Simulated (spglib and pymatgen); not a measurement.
Space group P2₁/m (No. 11); a = 5.6722 Å, b = 7.0480 Å, c = 9.7664 Å, α = 90.00°, β = 90.94°, γ = 90.00°

| atom | site | symmetry | x | y | z |
|---|---|---|---|---|---|
| K | 2e | m | 0.2379 | 0.2500 | 0.9213 |
| K | 4f | 1 | 0.2586 | 0.5087 | 0.2693 |
| Mn | 2e | m | 0.7749 | 0.2500 | 0.3638 |
| P | 2e | m | 0.2852 | 0.2500 | 0.5776 |
| C | 2e | m | 0.7416 | 0.2500 | 0.0822 |
| O | 2e | m | 0.2672 | 0.7500 | 0.0507 |
| O | 2e | m | 0.9439 | 0.2500 | 0.1481 |
| O | 2e | m | 0.5492 | 0.2500 | 0.1537 |
| O | 4f | 1 | 0.2391 | 0.0705 | 0.6671 |
| O | 2e | m | 0.5495 | 0.2500 | 0.5336 |
| O | 2e | m | 0.1243 | 0.2500 | 0.4473 |

Task: Which reflections appear in the electron diffraction pattern down [110]?

Result: one of each Friedel pair, out to 0.55 1/Å (kinematic intensities, thin crystal, no double diffraction; above 0.5 % of the strongest):

```json
[
 {"hkl": "001", "g (1/Å)": "0.102", "d (Å)": "9.765", "I (%)": "13"},
 {"hkl": "002", "g (1/Å)": "0.205", "d (Å)": "4.883", "I (%)": "9.1"},
 {"hkl": "1 -1 -1", "g (1/Å)": "0.247", "d (Å)": "4.045", "I (%)": "7.8"},
 {"hkl": "1 -1 -2", "g (1/Å)": "0.303", "d (Å)": "3.297", "I (%)": "32"},
 {"hkl": "003", "g (1/Å)": "0.307", "d (Å)": "3.255", "I (%)": "27"},
 {"hkl": "1 -1 -3", "g (1/Å)": "0.379", "d (Å)": "2.637", "I (%)": "21"},
 {"hkl": "004", "g (1/Å)": "0.410", "d (Å)": "2.441", "I (%)": "7.1"},
 {"hkl": "2 -2 -1", "g (1/Å)": "0.463", "d (Å)": "2.161", "I (%)": "2.5"},
 {"hkl": "2 -2 1", "g (1/Å)": "0.465", "d (Å)": "2.149", "I (%)": "6.7"},
 {"hkl": "1 -1 -4", "g (1/Å)": "0.465", "d (Å)": "2.148", "I (%)": "9.9"},
 {"hkl": "1 -1 4", "g (1/Å)": "0.471", "d (Å)": "2.125", "I (%)": "1.1"},
 {"hkl": "2 -2 -2", "g (1/Å)": "0.494", "d (Å)": "2.023", "I (%)": "100"},
 {"hkl": "2 -2 2", "g (1/Å)": "0.499", "d (Å)": "2.003", "I (%)": "60"},
 {"hkl": "005", "g (1/Å)": "0.512", "d (Å)": "1.953", "I (%)": "21"},
 {"hkl": "2 -2 -3", "g (1/Å)": "0.544", "d (Å)": "1.839", "I (%)": "4.9"},
 {"hkl": "2 -2 3", "g (1/Å)": "0.550", "d (Å)": "1.817", "I (%)": "4.1"}
]
```

The structure is the DFT-relaxed one (GGA, GGA+U or r2SCAN) of Materials Project entry mp-1178149. (spglib and pymatgen; tolerance 0.01 Å.)
